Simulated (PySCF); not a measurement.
Gas-phase reaction: 4 C₃H₄ (cyclic) + 4 C₂H₆ → 5 C₄H₈ (isobutene)

Method: PySCF energies (xtb for GFN2) plus ideal-gas RRHO corrections (1 bar). The comparison is the NASA 1993 polynomial table, which mixes measured and estimated data. † marks an energy on the PBE0/def2-TZVP geometry and frequencies; other levels use their own. MP2 freezes the core. All species are closed-shell singlets. MP2 isn't extrapolated to the basis-set limit; its ΔH°(298 K) is -849.1 kJ in def2-SVP and -869.8 kJ in def2-TZVPP. The harmonic model lacks anharmonicity and excited electronic states, which grow with temperature; levels with a mode under 35 cm⁻¹ are left out. Internal rotation in C₂H₆, C₄H₈ (isobutene) is treated as a harmonic vibration of one conformer, which makes the entropy rough. The table's entry may be an old estimate for C₃H₄ (cyclic) (not checked at source).

| level | ΔH°(298 K), kJ | minus table | ΔG°(1600 K), kJ |
|---|---|---|---|
| table | -858.5 | - | -200.6 |
| BLYP/def2-TZVP† | -804.2 | 54.3 | -157.8 |
| GFN2-xTB | -841.0 | 17.5 | -248.5 |
| HF/def2-TZVP† | -863.0 | -4.5 | -216.6 |
| M06-2X/def2-TZVP† | -817.3 | 41.2 | -170.9 |
| MP2/def2-SVP† | -849.1 | 9.4 | -202.7 |
| MP2/def2-TZVPP† | -869.8 | -11.3 | -223.4 |
| PBE/def2-SVP | -826.8 | 31.7 | -185.0 |
| PBE0/def2-SVP† | -848.7 | 9.8 | -202.3 |
| PBE0/def2-TZVP | -845.5 | 13.0 | -199.1 |
| r2SCAN/def2-TZVP† | -873.3 | -14.8 | -226.9 |
| LDA/def2-TZVP† | -933.7 | -75.2 | -287.3 |
